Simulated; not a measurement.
DFT, PBE, plane waves, the program's default PAW files: BiPbClO2 (from the phase in space group 63, mp-23084) (O4Cl2Pb2Bi2), 10 atoms. Basis and mesh were picked for this test and aren't claimed converged.

```
Quantity                                                    Result
------------------------------  ----------------------------------
cell                            6.96, 6.96, 5.65 Å; 90, 90, 131.5°
task                                                  single point
k mesh                                                       4×4×4
hamiltonian.xc                                                 pbe
kind of files                                                  paw
scf.occupations.method                                 fermi_dirac
scf.occupations.width                                      0.05 eV
output.forces                                                 true
binding of workers (--pin)                                     off
k-point pools (--kpoint-pools)                                   1
memory maximum (--max-ram)                                    8GiB
accuracy                                          medium (default)
basis.precision                                     auto (default)
basis.xc_grid                                          2 (default)
scf.eigensolver.kind                                auto (default)
scf.mixing.algorithm                                auto (default)
scf.mixing.preconditioner                           auto (default)
scf.convergence.dr2_threshold                2.04955e-07 (default)
scf.lower_state_search                             light (default)
k-points after symmetry                                         21
bands at the start                                              58
electrons                                                       96
plane waves at Γ                                              4015
cutoff (eV)                                                    420
FFT grid                                                  48×48×40
symmetry operations                                              8
```

One run each. The counts of a restarted run leave out the earlier run.

All on 4 threads. Base settings, kept where nothing else is said: earlier_run = none (default) (scf.initial_density.chi_scale, scf.initial_density.normalization, checkpoint.read, checkpoint.density_extrapolation, kpoints.initial_grid not set). The settings tried:
- checkpoint.read = first.ck, earlier_run = first_atom_moved_ang=0 orbitals_saved=false scf.convergence.dr2_threshold=0.001
- kpoints.initial_grid = auto
- scf.initial_density.chi_scale = 0, scf.initial_density.normalization = cell
- checkpoint.read = first.ck, earlier_run = first_atom_moved_ang=0.1 orbitals_saved=false, checkpoint.density_extrapolation = none
- scf.initial_density.chi_scale = 0.1
- checkpoint.read = first.ck, earlier_run = first_atom_moved_ang=0 orbitals_saved=false hamiltonian.xc=lda
- the base settings
- checkpoint.read = first.ck, earlier_run = first_atom_moved_ang=0 orbitals_saved=true scf.convergence.dr2_threshold=0.001
- checkpoint.read = first.ck, earlier_run = first_atom_moved_ang=0.1 orbitals_saved=false, checkpoint.density_extrapolation = follow_atoms
- checkpoint.read = first.ck, earlier_run = first_atom_moved_ang=0.3 orbitals_saved=false
- checkpoint.read = first.ck, earlier_run = first_atom_moved_ang=0.03 orbitals_saved=true, checkpoint.density_extrapolation = none
- checkpoint.read = first.ck, earlier_run = first_atom_moved_ang=0.1 orbitals_saved=false
- checkpoint.read = first.ck, earlier_run = first_atom_moved_ang=0 orbitals_saved=false kpoints.mp_grid.grid=2×2×2
- checkpoint.read = first.ck, earlier_run = first_atom_moved_ang=0.03 orbitals_saved=false

Q: Name the extremes by SCF iterations (all cycles of the run, searches included): fewest, most, and any that don't converge.

A: Fewest SCF iterations (all cycles of the run, searches included), with those close behind: checkpoint.read = first.ck, earlier_run = first_atom_moved_ang=0 orbitals_saved=true scf.convergence.dr2_threshold=0.001 (2); checkpoint.read = first.ck, earlier_run = first_atom_moved_ang=0 orbitals_saved=false scf.convergence.dr2_threshold=0.001 (3). Most among those that reach the base run's result: kpoints.initial_grid = auto (12); scf.initial_density.chi_scale = 0, scf.initial_density.normalization = cell (9). All converged.

```csv
setting,"SCF iterations (all cycles of the run, searches included)",applications of H to a band,end
"checkpoint.read = first.ck, earlier_run = first_atom_moved_ang=0 orbitals_saved=true scf.convergence.dr2_threshold=0.001",2,8085,converged
"checkpoint.read = first.ck, earlier_run = first_atom_moved_ang=0 orbitals_saved=false scf.convergence.dr2_threshold=0.001",3,17669,converged
the base settings,6,17264,converged
"checkpoint.read = first.ck, earlier_run = first_atom_moved_ang=0.03 orbitals_saved=false",6,19711,converged
"checkpoint.read = first.ck, earlier_run = first_atom_moved_ang=0.1 orbitals_saved=false",6,20397,converged
"checkpoint.read = first.ck, earlier_run = first_atom_moved_ang=0.3 orbitals_saved=false",6,19027,converged
"checkpoint.read = first.ck, earlier_run = first_atom_moved_ang=0.1 orbitals_saved=false, checkpoint.density_extrapolation = follow_atoms",6,20397,converged
"checkpoint.read = first.ck, earlier_run = first_atom_moved_ang=0 orbitals_saved=false kpoints.mp_grid.grid=2×2×2",6,19556,converged
"checkpoint.read = first.ck, earlier_run = first_atom_moved_ang=0.03 orbitals_saved=true, checkpoint.density_extrapolation = none",7,20004,converged
"checkpoint.read = first.ck, earlier_run = first_atom_moved_ang=0 orbitals_saved=false hamiltonian.xc=lda",7,20480,converged
scf.initial_density.chi_scale = 0.1,8,22050,converged
"checkpoint.read = first.ck, earlier_run = first_atom_moved_ang=0.1 orbitals_saved=false, checkpoint.density_extrapolation = none",8,21276,converged
"scf.initial_density.chi_scale = 0, scf.initial_density.normalization = cell",9,23603,converged
kpoints.initial_grid = auto,12,23923,converged
```

Keys are those of the program.
